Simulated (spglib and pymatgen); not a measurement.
Space group Pmmn, origin choice 1 (No. 59); a = 3.0032 Å, b = 4.1096 Å, c = 2.8646 Å, α = β = γ = 90.00°

```json
[
 {"atom": "Cr", "site": "2a", "symmetry": "mm2", "x": "0.0000", "y": "0.0000", "z": "0.2927"},
 {"atom": "N", "site": "2b", "symmetry": "mm2", "x": "0.0000", "y": "0.5000", "z": "0.2150"}
]
```

Task: Decompose the zone-centre vibrations into irreducible representations and say which are IR or Raman active.

Result: Point group mmm, 4 atoms in the primitive cell, 12 modes. Γ = 2Ag + 2B2g + 2B3g + 2B1u + 2B2u + 2B3u. Acoustic: B1u + B2u + B3u. IR active: B1u + B2u + B3u. Raman active: 2Ag + 2B2g + 2B3g. Silent: none. (Labels as in phonopy's character tables, standard setting.)

Task: State what symmetry allows for the dielectric, piezoelectric and elastic tensors.

Result: 
* **Point group**: mmm
* **Centre of inversion**: yes
* **Chiral (Sohncke) group**: no
* **Spontaneous polarisation**: forbidden
* **Dielectric tensor**: 3 independent; non-zero ε11, ε22, ε33
* **Piezoelectric tensor**: all zero
* **Elastic tensor**: 9 independent; non-zero C11, C12, C13, C22, C23, C33, C44, C55, C66

(Cartesian frame: a along x, b in the xy plane; Voigt indices.)

Structure: Materials Project mp-1232890, relaxed with DFT. Worked out with spglib and pymatgen to 0.01 Å.
